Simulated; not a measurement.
## SiPb (model cell, started as CsCl type): a soft mode frozen in

Wanted: the energy along a soft mode of SiPb (model cell, started as CsCl type) and the structure at the end.

Method: DFT LDA, scalar-relativistic, plane waves, PAW.

The structure was built from a prototype and need not be the compound's stable phase.

## (1) Starting point

Symmetry: Pm-3m, No. 221, cubic system. The conventional cell has a = 3.546 Å, b = 3.546 Å, c = 3.546 Å, α = 90.00°, β = 90.00°, γ = 90.00°. Pb has 8 Si at 3.07 Å nearest. Nearest to Si lie 8 Pb at 3.07 Å. Farther neighbours are not listed.

## (2) Phonons on a q mesh

The cell comes from relaxations at this level that are not shown. Stability and thermal properties need the whole zone. Linear response on a 4×4×4 q mesh gives force constants as far as a supercell of that size would.

input.yaml reads:

```yaml
crystal:
  lattice:
    - [3.5460626795, 0.0, 0.0]
    - [0.0, 3.5460626795, 0.0]
    - [0.0, 0.0, 3.5460626795]
  atoms:
    - { symbol: Pb, position: [0.0, 0.0, 0.0] }
    - { symbol: Si, position: [0.5, 0.5, 0.5] }
kpoints:
  mp_grid: { grid: [12, 12, 12] }
hamiltonian:
  xc: lda
scf:
  occupations: { method: methfessel_paxton, width: 0.15 }
output:
  eigenvalues: true
phonons:
  method: dfpt
  qmesh: [4, 4, 4]
  temperatures: { t_max: 1000, t_step: 50 }
  qpath:
    path:
      - [[0.0, 0.0, 0.0], [0.0, 0.5, 0.0], [0.5, 0.5, 0.0], [0.0, 0.0, 0.0], [0.5, 0.5, 0.5], [0.0, 0.5, 0.0]]
      - [[0.5, 0.5, 0.5], [0.5, 0.5, 0.0]]
    npoints: 10
```

Started as:

```
> dft run input.yaml --threads 4 --pin off --max-ram 7168MiB --backend cpu --events-out ev --progress --plain --runs-dir out
```

Numbers of over 12 decimals in the logs are rounded to 6 here.

The program printed:

```text
Engine: dft, aarch64-unknown-linux-gnu
Pseudopotentials: kind: paw
Pseudopotential: Pb, paw, valence charge 14, recommended cutoff 420 eV (normal), Pb.paw
Pseudopotential: Si, paw, valence charge 4, recommended cutoff 420 eV (normal), Si.paw
Functional definition: SPW92
  exchange = slater_x
  correlation = pw_c
Crystal: 2 atoms, lattice volume = 44.590 Å³
Basis set: ecut = 420 eV, 895 PW (Γ), exchange–correlation on 48×48×48 points (8 copies of the dense FFT grid, shifted against one another)
Bands: 13, of which v1, the nominal top of the filled ones, is band 9 counted from 1 (8 counted from 0)
Symmetry: 48 space group operations
k-points: 84 of 1728
Non-local potential: Pb, projectors of the file, l = 0: 2, l = 1: 2, l = 2: 2, l = 3: 2
Non-local potential: Si, projectors of the file, l = 0: 2, l = 1: 2, l = 2: 2
PAW form: soft (Blöchl's): semilocal exchange-correlation on the pseudo side does not see the compensation charge
PAW frozen core: Pb, regenerated for the run's functional, and the local potential with it (the file was generated under x = pbe(κ = 0.804, μ = 0.219515), c = pbe(β = 0.066725))
PAW frozen core: Si, regenerated for the run's functional, and the local potential with it (the file was generated under x = pbe(κ = 0.804, μ = 0.219515), c = pbe(β = 0.066725))
PAW one-centre angular grid: Pb, 590 points (default); XC on 64 Gauss nodes
PAW one-centre angular grid: Si, 110 points (default); XC on 64 Gauss nodes
Initial density: superposition of atomic densities (neutral atoms: chi_scale 0, normalization atom), corrected by the library's trained network
Initial wavefunctions: pseudopotential atomic-orbital guess
Functional: x = slater, c = lda
SCF iter   1: F=—  HF=-12209.945016 eV  |F-HF|=—  |Δ(HF+E_count)|=         —  Δρ=4.82e-3  dr2=6.85e-3  ethr=1.77e-3  ⟨swp⟩=7.6  Hψ=15599  notcnv=0  defer=23
automatic band count: the SCF goes on with 17 bands, as 13 were too few: the levels above may hold too much charge
preconditioner: auto → none  [metal: Δε(μ)=0.070 eV  Ē_g=18.591 eV  σ=0.150 eV  W_gap=0.38  n_scr=6 (ndim 8)  ℏωp=23.6 eV  f_vac=0.000  D(μ)=0.96/eV (n_scr^D=6)  sad-step TF]
SCF iter   2: F=—  HF=-12209.943254 eV  |F-HF|=—  |Δ(HF+E_count)|=   1.76e-3  S|Δr|=    0.00e0  Δρ=2.69e-3  dr2=2.39e-3  ethr=3.80e-5  ⟨swp⟩=1.3  Hψ=2127  notcnv=0  defer=23
SCF iter   3: F=—  HF=-12209.942496 eV  |F-HF|=—  |Δ(HF+E_count)|=   7.58e-4  S|Δr|=    0.00e0  Δρ=3.84e-4  dr2=9.82e-5  ethr=1.33e-5  ⟨swp⟩=2.0  Hψ=1966  notcnv=0  defer=23
SCF iter   4: F=—  HF=-12209.942469 eV  |F-HF|=—  |Δ(HF+E_count)|=   2.68e-5  S|Δr|=    0.00e0  Δρ=1.27e-4  dr2=1.65e-5  ethr=5.46e-7  ⟨swp⟩=2.0  Hψ=1507  notcnv=0  defer=23
SCF iter   5: F=—  HF=-12209.942465 eV  |F-HF|=—  |Δ(HF+E_count)|=   3.90e-6  S|Δr|=    0.00e0  Δρ=6.42e-5  dr2=2.42e-6  ethr=9.15e-8  ⟨swp⟩=2.5  Hψ=2034  notcnv=0  defer=23
SCF iter   6: F=—  HF=-12209.942464 eV  |F-HF|=—  |Δ(HF+E_count)|=   1.01e-6  S|Δr|=    0.00e0  Δρ=3.31e-5  dr2=5.76e-7  ethr=1.34e-8  ⟨swp⟩=1.0  Hψ=1246  notcnv=0  defer=23
SCF iter   7: F=—  HF=-12209.942464 eV  |F-HF|=—  |Δ(HF+E_count)|=   5.25e-7  S|Δr|=    0.00e0  Δρ=4.98e-6  dr2=1.27e-8  ethr=3.20e-9  ⟨swp⟩=2.5  Hψ=1875  notcnv=0  defer=23
SCF iter   8: F=—  HF=-12209.942464 eV  |F-HF|=—  |Δ(HF+E_count)|=   5.98e-9  S|Δr|=    0.00e0  Δρ=2.60e-7  dr2=3.87e-11  ethr=7.05e-11  ⟨swp⟩=2.1  Hψ=1985  notcnv=0  defer=23
SCF iter   9: F=-12209.942464 eV  HF=-12209.942464 eV  |F-HF|=1.82e-12  |Δ(HF+E_count)|=  1.27e-11  S|Δr|=    0.00e0  Δρ=9.79e-9  dr2=6.17e-14  ethr=1.00e-12  ⟨swp⟩=10.3  Hψ=7698  notcnv=0
SCF 1 converged in 9 iterations: F = -12209.942464 eV  dr2 = 6.17e-14
  greatest PAW one-centre occupation: 0.979 electrons in one spin orbital (limit 2), on the Pb atom at site 0 (counted from 0), in its partial waves of l = 2
Initial density: read from a saved state, or passed on in memory by an earlier SCF of this step, an earlier step, the calling program or the single point that the run made first
iter 1 solved again at ethr=2.12e-7 eV; its pass at ethr=3.10e-3 eV (dr2=3.82e-5 eV) is discarded
SCF iter   1: F=—  HF=-12209.942465 eV  |F-HF|=—  |Δ(HF+E_count)|=         —  Δρ=3.46e-7  dr2=2.59e-11  ethr=2.12e-7  ⟨swp⟩=3.6  Hψ=10088  notcnv=0
eigensolver tolerance schedule: the retry pair's looser diagonalisation over-reported the residual by 1472416.46 of it (diagonalisation noise at an unbounded share of the residual, at the tolerance the schedule requests for it); recorded, not acted on — ethr = c·dr2/N_el stays at c = 1.0e-1
preconditioner: auto → none  [metal: Δε(μ)=0.064 eV  Ē_g=15.134 eV  σ=0.150 eV  W_gap=0.35  n_scr=6 (ndim 8)  ℏωp=23.6 eV  f_vac=0.000  D(μ)=0.95/eV (n_scr^D=6)]
SCF iter   2: F=—  HF=-12209.942464 eV  |F-HF|=—  |Δ(HF+E_count)|=   1.60e-6  S|Δr|=    0.00e0  Δρ=2.50e-7  dr2=1.56e-11  ethr=1.00e-12  ⟨swp⟩=3.3  Hψ=2423  notcnv=0
SCF iter   3: F=-12209.942464 eV  HF=-12209.942464 eV  |F-HF|=3.64e-12  |Δ(HF+E_count)|=  9.09e-12  S|Δr|=    0.00e0  Δρ=1.44e-7  dr2=4.65e-12  ethr=1.00e-12  ⟨swp⟩=3.7  Hψ=3619  notcnv=0
SCF 2 converged in 3 iterations: F = -12209.942464 eV  dr2 = 4.65e-12
phonons: the bands overlap, so this run is a metal and interpolates without the dipole-dipole term. If the crystal is really an insulator or semiconductor, its LO-TO splitting is missing
NSCF: frozen V_eff on 84 k-points
NSCF: frozen V_eff on 196 k-points
DFPT response loops at q = (0, 0, 0) (fractional): preconditioner auto → Kerker (q_TF=auto, 2.345 Å⁻¹) (partly filled bands, converged f_vac=0.000); β = 1.00, the filter's whole step (`scf.mixing.beta` (0.50) is not read by the response loops under this deck's `scf.mixing.preconditioner`; to damp them name `kerker` or `kerker_dos`, under which they read `scf.mixing.beta`, and type it under 1.00, their step now; both keys bind the ground state too); Broyden in place of MSR1
NSCF: frozen V_eff on 1176 k-points
DFPT response loops at q = (0, 0, 0.25) (fractional): mixed as the last ones told, above
NSCF: frozen V_eff on 686 k-points
DFPT response loops at q = (0, 0, -0.5) (fractional): mixed as the last ones told, above
NSCF: frozen V_eff on 2016 k-points
DFPT response loops at q = (0, 0.25, 0.25) (fractional): mixed as the last ones told, above
NSCF: frozen V_eff on 1176 k-points
DFPT response loops at q = (0, 0.25, -0.5) (fractional): mixed as the last ones told, above
NSCF: frozen V_eff on 686 k-points
DFPT response loops at q = (0, -0.5, -0.5) (fractional): mixed as the last ones told, above
NSCF: frozen V_eff on 1872 k-points
DFPT response loops at q = (0.25, 0.25, 0.25) (fractional): mixed as the last ones told, above
NSCF: frozen V_eff on 2016 k-points
DFPT response loops at q = (0.25, 0.25, -0.5) (fractional): mixed as the last ones told, above
NSCF: frozen V_eff on 1176 k-points
DFPT response loops at q = (0.25, -0.5, -0.5) (fractional): mixed as the last ones told, above
NSCF: frozen V_eff on 392 k-points
DFPT response loops at q = (-0.5, -0.5, -0.5) (fractional): mixed as the last ones told, above
SCF converged after 9 iterations
Stability not checked: this state was not tested for a lower state beside it, because cold or Methfessel-Paxton smearing, or corrected tetrahedra, fill the levels in a way that the test cannot read (fill_not_monotonic; see scf.lower_state_search)
Free energy (F): -12209.942464 eV
Harris-Foulkes:  -12209.942464 eV  (|F-HF|=1.82e-12)
Internal energy: -12209.944051 eV  (E = F + TS)
E sigma→0 (E₀):  -12209.942860 eV
Entropy (-TS):   0.001587 eV (0.793 meV/atom)
Fermi energy:    10.644104 eV
--- Per-component energies (eV) ---
  E_band       = -18.185118
  E_kinetic    = 329.279510
  E_local      = -1100.132684  (includes V_loc(G=0)·N_el)
  E_nonlocal   = 381.171846
  E_hartree    = 446.229674
  E_xc         = -274.178150
  E_vxc        = -180.891255  (∫ρ·V_xc dr)
  E_paw        = -10588.676948  (= ΣΔE_a)
  E_vpaw       = -340.071932  (= ΣTr[D̂ρ^β])
  E_aug_tail   = 0.000052  (compensation charges beyond the density's cutoff)
  E_ewald      = -1403.643969
  E_core_change = 0.006617  (= ΣΔE_core)
  E_smearing   = 0.001587  (= −TS)
  E_closure    = -0.000000  (closes the sum)
  Σ components = -12209.942464   (vs F -12209.942464, Δ=0.00e0)
--- Band table (eV; the first three rows and the last of 84) ---
  k-point 0: bands = [... 5 lower, -1.9803, 7.7691, 10.0589, 10.0589, 10.0589, 14.7231, 14.7231, 19.4898, ... 4 higher]
  k-point 1: bands = [... 5 lower, -1.8946, 7.2796, 10.1525, 10.1525, 10.1730, 14.7685, 15.2667, 19.0164, ... 4 higher]
  k-point 2: bands = [... 5 lower, -1.6369, 6.1738, 10.4302, 10.4302, 10.4371, 14.9016, 16.4622, 17.9937, ... 4 higher]
  k-point 83: bands = [... 5 lower, 4.3415, 5.2458, 8.9111, 8.9111, 8.9111, 9.1991, 9.1991, 9.1991, ... 4 higher]
--- Phonons (Γ-DFPT): 2 representative perturbations + reference (Σ response iterations 6) ---
  ASR residual: 5.486e-6 → 0.000e0 eV/Å²; symmetrization residual: 6.239e-6 eV/Å²
  ASR residual per site (eV/Å²): 5.49e-6 3.28e-7
  Γ frequencies (cm⁻¹): 0.00 0.00 0.00 127.04 127.04 127.04
--- Phonons (arbitrary-q DFPT): 10 irreducible q on the 4×4×4 mesh ---
  q = [0.0000, 0.0000, 0.0000] (star 1, of the zone-centre solve; hermiticity 8.50e-6, symmetrization 9.33e-12): -0.00 0.00 0.00 127.04 127.04 127.04
  q = [0.0000, 0.0000, 0.2500] (star 6, 4 solved perturbations in 1848 linear systems a pass and spin channel, the states on 588 of 1728 k-point pairs; hermiticity 1.23e-6, symmetrization 5.00e-12): 28.06 28.06 61.05 113.57 113.57 128.07
  q = [0.0000, 0.0000, -0.5000] (star 3, 4 solved perturbations in 1078 linear systems a pass and spin channel, the states on 343 of 1728 k-point pairs; hermiticity 1.34e-8, symmetrization 7.08e-9): 49.52 49.52 77.12 91.85 134.25 134.25
  q = [0.0000, 0.2500, 0.2500] (star 12, 4 solved perturbations in 3108 linear systems a pass and spin channel, the states on 1008 of 1728 k-point pairs; hermiticity 5.51e-6, symmetrization 1.50e-12): -16.47 33.74 50.52 109.70 113.28 126.27
  q = [0.0000, 0.2500, -0.5000] (star 12, 6 solved perturbations on 588 of 1728 k-point pairs; hermiticity 1.68e-6, symmetrization 7.73e-10): -26.44 37.32 45.29 99.07 109.91 124.79
  q = [0.0000, -0.5000, -0.5000] (star 3, 4 solved perturbations in 1078 linear systems a pass and spin channel, the states on 343 of 1728 k-point pairs; hermiticity 3.67e-6, symmetrization 1.52e-12): -49.04 -49.04 -3.54 37.79 106.75 106.75
  q = [0.2500, 0.2500, 0.2500] (star 8, 2 solved perturbations on 936 of 1728 k-point pairs; hermiticity 3.31e-6, symmetrization 2.54e-12): -28.44 44.37 44.37 112.67 112.67 122.17
  q = [0.2500, 0.2500, -0.5000] (star 12, 4 solved perturbations in 3108 linear systems a pass and spin channel, the states on 1008 of 1728 k-point pairs; hermiticity 1.43e-6, symmetrization 2.07e-8): -29.74 12.24 65.37 98.04 112.91 114.81
  q = [0.2500, -0.5000, -0.5000] (star 6, 4 solved perturbations in 1848 linear systems a pass and spin channel, the states on 588 of 1728 k-point pairs; hermiticity 1.54e-6, symmetrization 3.21e-9): 40.05 40.05 52.85 62.50 123.72 123.72
  q = [-0.5000, -0.5000, -0.5000] (star 1, 2 solved perturbations on 196 of 1728 k-point pairs; hermiticity 3.97e-10, symmetrization 1.99e-10): 87.64 87.64 87.64 170.66 170.66 170.66
  sum rule: each row above includes the acoustic sum rule's correction from the zone centre's row sums; it moved no ω² by more than (0.08 cm⁻¹)²
  mesh force constants: q→R imaginary residual 2.54e-18; ASR residual 5.486e-6 → 0.000e0 eV/Å²; symmetrization residual 3.553e-15 eV/Å²
  interpolated dispersion: 62 rows × 6 modes
  density of states and harmonic sums: on the 20×20×20 q-mesh, interpolated from the force constants of a 4×4×4 supercell (no non-analytic term)
  largest difference from the sums on the solved wave vectors: F 4.32e-2 eV, S 5.18e-5 and C_V 8.56e-6 eV/K
  zero-point energy: 0.026674 eV/cell   skipped modes (ω ≤ 0): 223, of them read as no rigid motion or as one in doubt: 220 (7.754e-1 modes/cell left out, lowest -49.04 cm⁻¹)   left out of the sums: 1.29e-1 of the cell's modes: C_V's classical limit lies that fraction below 3 k_B per atom; for a crystal, a wire or a layer, F and S can be off by more, and a phonons.interpolated_qmesh denser along its periods is the remedy for the sampling
```

Wall time 3.4 min (4 threads of Arm Neoverse V1, shared host); peak memory 1.8 GiB; 13 min of CPU time.

Reading the cycles: dr2 is the Hartree energy of the density residual (eV), the measure of convergence; HF is the Harris–Foulkes estimate of the energy, which meets the free energy F at convergence.

Numbers from this step:

- volume per atom: 22.30 Å³
- gap on the k-mesh: 0 eV
- sum-rule residual before enforcement: 5.49e-6 eV/Å²
- lowest frequency on the path: -49.04 cm⁻¹
- point group: m-3m
- highest frequency on the path or at a solved wavevector: 170.7 cm⁻¹
- highest optical mode at the zone centre (no LO-TO term): 127.0 cm⁻¹
- lowest optical zone-centre mode: 127.0 cm⁻¹
- lowest mode on the q mesh (acoustic modes at Γ apart): -49.04 cm⁻¹

Frequencies (cm⁻¹) solved at each irreducible wavevector; negative means imaginary. Frequencies by wavevector, by row:

```
q in reciprocal lattice units  star  mode 1  mode 2  mode 3  mode 4  mode 5  mode 6
                        0 0 0     1       0       0       0     127     127     127
                     0 0 0.25     6    28.1    28.1      61   113.6   113.6   128.1
                     0 0 -0.5     3    49.5    49.5    77.1    91.8   134.2   134.2
                  0 0.25 0.25    12   -16.5    33.7    50.5   109.7   113.3   126.3
                  0 0.25 -0.5    12   -26.4    37.3    45.3    99.1   109.9   124.8
                  0 -0.5 -0.5     3     -49     -49    -3.5    37.8   106.8   106.8
               0.25 0.25 0.25     8   -28.4    44.4    44.4   112.7   112.7   122.2
               0.25 0.25 -0.5    12   -29.7    12.2    65.4      98   112.9   114.8
               0.25 -0.5 -0.5     6      40      40    52.9    62.5   123.7   123.7
               -0.5 -0.5 -0.5     1    87.6    87.6    87.6   170.7   170.7   170.7
```

Interpolated from a 4×4×4 q mesh. Phonon branches along the path, in cm⁻¹:

```
    point  branch 1  branch 2  branch 3  branch 4  branch 5  branch 6
        Γ         0         0         0       127       127       127
  halfway        28        28        61       114       114       128
        X        50        50        77        92       134       134
  halfway       -26        37        45        99       110       125
        M       -49       -49        -4        38       107       107
  halfway       -16        34        50       110       113       126
        Γ         0         0         0       127       127       127
  halfway       -28        44        44       113       113       122
        R        88        88        88       171       171       171
  halfway       -30        12        65        98       113       115
        X        50        50        77        92       134       134
jump to R        88        88        88       171       171       171
  halfway        40        40        53        62       124       124
        M       -49       -49        -4        38       107       107
```

The phonon branches as a text plot (rows in cm⁻¹):

```
    166 |                                     ***         *
    157 |                                    *
    148 |                                        *         *
    139 |       *                           *    *       *  *
    130 |****  * ***         *******        *     *   ***  *
    120 | ** **   * *     ***  *** *********       * * *     *
    111 |   * *    *************        ****      *****       ***
    102 |         *        **                      *** *
     93 |      ***                                      **  *
     84 |           *     *                  *****        *
     75 |     ****   *                      *    **     ** *
     65 |   **    *      *                 *       *** *    **
     56 |          *  *       **         ** *     *   **    **
     47 |      ****     *    *      *** *         *     **
     38 |  * **    *   *   ***  *                       *    *
     29 | * *       **    *   *    *   *           * *        * *
     20 |*        *   *  *     * *                     *       *
     11 |  *            * *     *    **             *          **
      1 |**                      **
     -8 |          *   *       **  **                 *
    -17 |            *     ****                    * *        *
    -26 |                 *             *  *        *
    -35 |           * *  *                                    *
    -44 |            ****                **                    **
         Γ      X      M          Γ            R        X|R     M
```

Symmetry leaves 10 wavevectors to solve. The lowest mode among them, the acoustic zeros apart, lies at q = (0, -0.5, -0.5) and is imaginary, 49.0i cm⁻¹, so the energy falls along it.

[end of part 1 of 2]

[Logs are printed without paths, hosts, clocks, repeated set-up lines and the standing remarks that a program may print on its own settings, such as how far it seeks lower states.]

[Hosts, paths, dates, database ids (printed as entryN), source tags and the programs' standing remarks are cut or masked in the printed files.]
